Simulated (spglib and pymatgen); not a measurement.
## InCl: one structure

```
CELL_PARAMETERS angstrom
      2.20572    -6.21994     0.00000
      2.20572     6.21994     0.00000
      0.00000     0.00000     4.54415
ATOMIC_POSITIONS crystal
  In 0.38638 0.61362 0.25010
  In 0.61362 0.38638 0.75010
  Cl 0.15554 0.84446 0.26590
  Cl 0.84446 0.15554 0.76590
```

Problem. Give the reciprocal lattice vectors (with 2π) and the volume of the Brillouin zone.

Solution. rows in 1/Å:
```
 1.4243  -0.5051   0.0000
 1.4243   0.5051   0.0000
 0.0000   0.0000   1.3827
```

Zone volume 1.989 Å⁻³.

Problem. Reduce the Γ-centred 12×12×10 Monkhorst–Pack mesh by symmetry and time reversal: how many points are left?

Solution. 258 of 1440.

Coordinates from mp-571636 of the Materials Project (computed, not measured). Worked out with spglib and pymatgen to 0.01 Å.
